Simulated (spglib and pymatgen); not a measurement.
## KBiN(ClO)₃ in P2₁/c

```cif
data_Bi4Cl12K4N4O12
_chemical_formula_sum 'K4 Bi4 N4 Cl12 O12'
_space_group_name_H-M_alt 'P21/c'
_space_group_IT_number 14
_space_group_name_Hall '-P 2ybc'
_cell_length_a 10.02238
_cell_length_b 8.53140
_cell_length_c 10.45208
_cell_angle_alpha 90.000
_cell_angle_beta 112.475
_cell_angle_gamma 90.000
loop_
_atom_site_label
_atom_site_type_symbol
_atom_site_symmetry_multiplicity
_atom_site_Wyckoff_symbol
_atom_site_fract_x
_atom_site_fract_y
_atom_site_fract_z
_atom_site_occupancy
K1 K 4 e 0.35710 0.41500 0.19450 1
Bi1 Bi 4 e 0.13630 0.91970 0.22300 1
N1 N 4 e 0.32490 0.77970 0.05720 1
Cl1 Cl 4 e 0.35090 0.09210 0.37150 1
Cl2 Cl 4 e 0.13570 0.12840 0.03310 1
Cl3 Cl 4 e 0.04140 0.56110 0.19090 1
O1 O 4 e 0.65020 0.26690 0.31120 1
O2 O 4 e 0.78370 0.29460 0.02570 1
O3 O 4 e 0.40520 0.86240 0.01920 1
```

Question: Do the factor-group analysis of the Γ-point phonons.

Answer: Point group 2/m, 36 atoms in the primitive cell, 108 modes. Γ = 27Ag + 27Bg + 27Au + 27Bu. Acoustic: Au + 2Bu. IR active: 26Au + 25Bu. Raman active: 27Ag + 27Bg. Silent: none. (Labels as in phonopy's character tables, standard setting.)

Coordinates from mp-649415 of the Materials Project (computed, not measured). Worked out with spglib and pymatgen to 0.01 Å.
